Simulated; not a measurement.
Subject: the formation energy of the neutral V_O in SrTiO3 (cubic perovskite, Pm-3m). Reaction: 8 SrTiO3 (cubic perovskite) → cell A + O (atom).

Cell A: a supercell of 40 sites of SrTiO3 (cubic perovskite, Pm-3m) with one empty O site amid 2 Ti; partly filled levels (a metallic host or states in the gap) with PBE; spin state with PBE: net moment 0.7 μB a cell, k-point mesh 3×3×3.
```xyz
39
Lattice="7.8728 0.0000 0.0000 0.0000 7.8728 0.0000 0.0000 0.0000 7.8728" Properties=species:S:1:pos:R:3 pbc="T T T"
Sr    -0.0614     0.0094    -0.0483
Ti     1.9588     2.0747     1.9651
O      0.0410     1.8258     1.9750
O      1.9702     1.7963     0.0515
Sr    -0.0640     0.0096     4.0071
Ti     1.9660     1.9500     5.9128
O      1.9520     0.0093     5.8509
O      0.0008     2.0024     5.9186
O      1.9629     1.9239     3.9020
Sr    -0.0704     3.9455    -0.0592
Ti     1.9601     5.8158     1.9653
O      1.9262     3.9452     1.8991
O      0.0404     6.0633     1.9818
O      1.9631     6.0955     0.0515
Sr    -0.0614     3.9449     4.0053
Ti     1.9655     5.9403     5.9129
O      1.9797     3.9458     5.9747
O      0.0009     5.8884     5.9116
O      1.9700     5.9682     3.9015
Sr     3.9956     0.0084    -0.0491
Ti     5.9000     1.9511     1.9772
O      5.8718     0.0086     1.9485
O      3.8913     1.8901     1.9815
O      5.8999     2.0156     0.0120
Sr     3.9977     0.0086     4.0088
Ti     5.9019     1.9805     5.9127
O      5.9124     0.0089     5.9343
O      3.9309     1.9752     5.9120
O      5.9061     1.9598     3.9423
Sr     3.9975     3.9454    -0.0547
Ti     5.9022     5.9407     1.9773
O      5.9337     3.9448     2.0052
O      3.8907     6.0000     1.9739
O      5.9063     5.8750     0.0118
Sr     3.9887     3.9450     4.0018
Ti     5.9017     5.9102     5.9127
O      5.8884     3.9453     5.8851
O      3.9308     5.9157     5.9182
O      5.8995     5.9304     3.9419
```

Reference: SrTiO3 (cubic perovskite, Pm-3m), 40 atoms in the cell, the relaxed perfect crystal repeated, atoms not moved again; spin state with PBE: run without spin, k-point mesh 3×3×3 on the run's own vectors.

Reference: an isolated O atom (triplet) in a box of 11 × 11 × 12 Å.

Computed with an electronic-structure code (plane waves, PAW), the program's default PAW set, cutoff 420 eV. The structures are at rest with PBE, within the held lattices. Neutral cells; Fermi-Dirac smearing of at most 0.05 eV in the solids, energies taken to zero width. Larger cells are relaxed from a start prepared with the learned potential CHGNet, on a coarser mesh till forces fall under 0.03 eV/Å, which some starts already meet. A dispersion term (D3(BJ), or D4 for r2SCAN) was computed beside these levels and is taken off wherever the name lacks it. Static lattices, no vibrational contributions. The structures are the rest points that the relaxations reached, not proven lowest. Spin states are those reached from the starting moments, not proven ground states. No correction for cell size. Mesh and cell size may move defect energies by 0.1 eV or more. The value holds for the reservoirs listed; other chemical potentials shift it. The ideal host is held by its symmetry; this phase can be unstable at 0 K, and cells of lower symmetry may take up part of its distortion.

Predict the value from PBE.

8.29 eV, for 8 SrTiO3 (cubic perovskite) → cell A + O (atom).

The program is a quantum-chemistry and plane-wave code.
